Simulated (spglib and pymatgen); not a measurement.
CeSbRh: a form to analyse

```
CELL_PARAMETERS angstrom
      7.43533     0.00000     0.00000
      0.00000     4.66590     0.00000
      0.00000     0.00000     7.81084
ATOMIC_POSITIONS crystal
  Ce 0.51580 0.25000 0.79971
  Ce 0.48420 0.75000 0.20029
  Ce 0.98420 0.75000 0.29971
  Ce 0.01580 0.25000 0.70029
  Sb 0.18537 0.25000 0.09068
  Sb 0.81463 0.75000 0.90932
  Sb 0.31463 0.75000 0.59068
  Sb 0.68537 0.25000 0.40932
  Rh 0.20354 0.75000 0.92008
  Rh 0.79646 0.25000 0.07992
  Rh 0.29646 0.25000 0.42008
  Rh 0.70354 0.75000 0.57992
```

Task: Give it as an XYZ file.

Result: 
```xyz
12
Lattice="7.4353 0.0000 0.0000 0.0000 4.6659 0.0000 0.0000 0.0000 7.8108" Properties=species:S:1:pos:R:3 pbc="T T T"
Ce     3.8351     1.1665     6.2464
Ce     3.6002     3.4994     1.5644
Ce     7.3179     3.4994     2.3410
Ce     0.1175     1.1665     5.4699
Sb     1.3783     1.1665     0.7083
Sb     6.0570     3.4994     7.1026
Sb     2.3394     3.4994     4.6137
Sb     5.0960     1.1665     3.1971
Rh     1.5134     3.4994     7.1866
Rh     5.9219     1.1665     0.6242
Rh     2.2043     1.1665     3.2812
Rh     5.2311     3.4994     4.5297
```

Coordinates from mp-22249 of the Materials Project (computed, not measured). By spglib and pymatgen, symprec 0.01 Å.
